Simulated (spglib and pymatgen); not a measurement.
Space group P6₃/mmc (No. 194); a = b = 7.6483 Å, c = 6.5099 Å, α = β = 90.00°, γ = 120.00°

```csv
atom,site,symmetry,x,y,z
Cs,2d,-6m2,0.6667,0.3333,0.2500
Mg,2a,-3m.,0.0000,0.0000,0.0000
Br,6h,mm2,0.1602,0.3203,0.2500
```

In the conventional cell, repeated periodically, the Br atom at (0.1602, 0.3203, 0.2500) of the first cell is removed; no atom relaxes.

Task: Give the symmetry of the changed crystal and its independent sites.

Result: Orthorhombic, point group mm2 (order 4, from 24), Pearson symbol oS18. Geometry alone; nothing is said of energy. Sites in one of the equivalent settings:

Space group Amm2 (No. 38); a = 6.510 Å, b = 7.648 Å, c = 13.247 Å, α = β = γ = 90.00°

```tsv
atom	site	symmetry	x	y	z
Cs	2a	mm2	0.0000	0.0000	0.6667
Cs	2b	mm2	0.5000	0.5000	0.8333
Mg	4c	.m.	0.2500	0.0000	0.0000
Br	4d	m..	0.0000	0.2598	0.4199
Br	4e	m..	0.5000	0.2402	0.0801
Br	2b	mm2	0.5000	0.5000	0.3398
```

Structure: Materials Project mp-29750, relaxed with DFT. Analysis: spglib and pymatgen, 0.01 Å.
